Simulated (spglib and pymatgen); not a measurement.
Film: Dy2Al6Si4Pt, R-3m, hexagonal axes (No. 166), a = b = 4.1703 Å, c = 50.6337 Å, α = β = 90.00°, γ = 120.00°.

Substrate: InP, F-43m (No. 216), a = b = c = 5.9039 Å, α = β = γ = 90.00°; face (111).

**Question.** How well do low-index faces of Dy2Al6Si4Pt match InP (111)? Give a small common cell within about 3 % in length and 1 % in angle.

**Answer.** One answer among several that fit: lattice matching after Zur and McGill, cells up to 250 Å², about 3 % in length and 1 % in angle, strain as put on the film; geometry alone, chemistry at the interface ignored.

| film face | film meshes | substrate meshes | area (Å²) | side 1 (Å) | side 2 (Å) | angle (°) | strain 1 (%) | strain 2 (%) |
|---|---|---|---|---|---|---|---|---|
| (001) | 1 | 1 | 15.1 | 4.17 | 4.17 | 60.0 | +0.1 | +0.1 |
| (100) | 1 | 14 | 211.3 | 4.17 | 50.62 | 90.0 | +0.1 | -0.0 |
| (110) | none | – | – | – | – | – | – | – |
| (012) | 3 | 14 | 211.3 | 4.17 | 50.62 | 90.0 | +0.1 | -1.0 |

InP: The structure is the DFT-relaxed one (GGA, GGA+U or r2SCAN) of Materials Project entry mp-20351.

Structure: Materials Project mp-11630, relaxed with DFT. By spglib and pymatgen, symprec 0.01 Å.
